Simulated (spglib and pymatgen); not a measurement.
Space group I4/mmm (No. 139); a = b = 4.928 Å, c = 15.619 Å, α = β = γ = 90.00°

```tsv
atom	site	symmetry	x	y	z
K	4e	4mm	0.0000	0.0000	0.3581
Mg	2a	4/mmm	0.0000	0.0000	0.0000
Cl	4e	4mm	0.0000	0.0000	0.1603
Cl	4c	mmm.	0.0000	0.5000	0.0000
```

Which reflections appear in the electron diffraction pattern down [211]?

one of each Friedel pair, out to 0.85 1/Å (kinematic intensities, thin crystal, no double diffraction; above 0.5 % of the strongest):

```tsv
hkl	g (1/Å)	d (Å)	I (%)
0 1 -1	0.213	4.700	2.2
0 2 -2	0.426	2.350	16
2 0 -4	0.480	2.084	2.2
2 -1 -3	0.493	2.030	1.8
2 1 -5	0.555	1.801	16
2 -2 -2	0.588	1.701	7.4
0 3 -3	0.638	1.567	1.2
2 2 -6	0.691	1.448	100
0 4 -4	0.851	1.175	0.7
```

Structure: Materials Project mp-27207, relaxed with DFT. Worked out with spglib and pymatgen to 0.01 Å.
